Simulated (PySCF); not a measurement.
Gas-phase reaction: GeH2 + H2 = GeH4

Method: PySCF energies plus ideal-gas RRHO corrections (1 bar). † marks an energy on the PBE0/def2-TZVP geometry and frequencies; other levels use their own. MP2 freezes the core. All species are closed-shell singlets. Ge: all electrons, no relativistic terms. GeH2: computed as isolated molecules; such fragments, hydroxides, amides, oligomers or adducts are transient or little studied in the gas. MP2 isn't extrapolated to the basis-set limit; its ΔH°(298 K) is -193.2 kJ in def2-SVP and -190.2 kJ in def2-TZVPP. The harmonic model lacks anharmonicity and excited electronic states, which grow with temperature; levels with a mode under 35 cm⁻¹ are left out.

```tsv
level	ΔE electronic, kJ	ΔH°(298 K), kJ	ΔS°(298 K), J/K	ΔG°(1400 K), kJ
HF/def2-TZVP†	-183	-168	-134	26
M06-2X/def2-TZVP†	-176	-162	-134	33
MP2/def2-SVP†	-208	-193	-134	1
PBE0/def2-TZVP	-196	-181	-134	13
r2SCAN/def2-TZVP†	-201	-186	-134	8
```
ΔH° is lowest at MP2/def2-SVP† and highest at M06-2X/def2-TZVP†. No reference value is set beside these.
